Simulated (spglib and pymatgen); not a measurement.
**Tl2Hg2PdCl8: a form to analyse**

Space group C2/m (No. 12); a = 11.590 Å, b = 6.959 Å, c = 10.150 Å, α = 90.00°, β = 109.00°, γ = 90.00°

| atom | site | symmetry | x | y | z |
|---|---|---|---|---|---|
| Tl | 4i | m | 0.3966 | 0.0000 | 0.1582 |
| Hg | 4i | m | 0.1340 | 0.0000 | 0.4002 |
| Pd | 2a | 2/m | 0.0000 | 0.0000 | 0.0000 |
| Cl | 8j | 1 | 0.1338 | 0.2356 | 0.1259 |
| Cl | 4i | m | 0.3469 | 0.0000 | 0.5017 |
| Cl | 4i | m | 0.0799 | 0.0000 | 0.6914 |

**Question.** Which lines does a powder of this crystal give with Cu Kα radiation (λ = 1.54184 Å)?

**Answer.** Simulated powder pattern, Cu Kα, λ = 1.54184 Å (kinematic, ideal powder, no thermal factors, no anomalous dispersion; the 30 strongest lines at most, above 1 %, up to 2θ = 90°):

```
2θ (°)  I/Imax (%)       hkl
------  ----------  --------
19.04          100     (111)
20.25           35  (-2 0 2)
21.77          8.8  (-1 1 2)
25.60           58     (020)
25.94          8.8     (112)
26.42           74  (-3 1 1)
27.33           16  (-2 0 3)
28.43           16     (202)
29.37           88  (-1 1 3)
32.68           27     (400)
32.86           52  (-2 2 2)
33.42           16     (221)
38.63           33     (222)
41.16           16  (-4 0 4)
41.50           15     (131)
41.97           13     (420)
43.76           17  (-5 1 3)
45.25          8.0     (313)
45.48           13     (421)
45.64           18  (-3 3 1)
47.13           10  (-6 0 2)
47.29           17     (511)
47.54           23  (-1 3 3)
47.62          9.4  (-3 1 5)
49.10          9.6  (-4 2 4)
52.61           13     (040)
53.73           13     (314)
54.39           22  (-6 2 2)
63.32          7.8     (440)
64.83           10  (-7 1 5)
```

Coordinates from mp-569675 of the Materials Project (computed, not measured). Analysis: spglib and pymatgen, 0.01 Å.
